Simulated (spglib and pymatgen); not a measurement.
The cell below is in an arbitrary setting: basis, origin, orientation and order of atoms are not standard.

```xyz
10
Lattice="-1.5470 2.8420 -2.1863 3.1793 -5.1088 -8.8906 -0.3777 -6.4479 -4.6268" Properties=species:S:1:pos:R:3 pbc="T T T"
Co     2.0670    -5.2757    -8.2862
Co    -0.8930    -3.9575    -4.4782
Co    -0.0769    -5.0910   -10.0167
Co    -0.2961    -1.3003    -4.9341
Er    -0.1865    -3.1956    -7.4754
Er     2.1766    -7.1710   -10.8275
Ge    -0.0293    -6.1887    -7.9896
Ge     0.7868    -7.3221   -13.5281
Ge     1.2033    -3.0446    -4.7748
Ge     2.0194    -4.1780   -10.3132
```

What is the symmetry of this crystal? Give space group, standard cell and sites.

Tetragonal, point group 4/mmm, Pearson symbol tI10; the primitive cell holds 5 atoms. Sites, in one of the equivalent choices of origin:

Space group I4/mmm (No. 139); a = 3.9051 Å, b = 3.9051 Å, c = 10.0000 Å, α = 90.00°, β = 90.00°, γ = 90.00°

```csv
atom,site,symmetry,x,y,z
Er,2a,4/mmm,0.0000,0.0000,0.0000
Co,4d,-4m2,0.0000,0.5000,0.2500
Ge,4e,4mm,0.0000,0.0000,0.3726
```

The structure is the DFT-relaxed one (GGA, GGA+U or r2SCAN) of Materials Project entry mp-5497. Analysis: spglib and pymatgen, 0.01 Å.
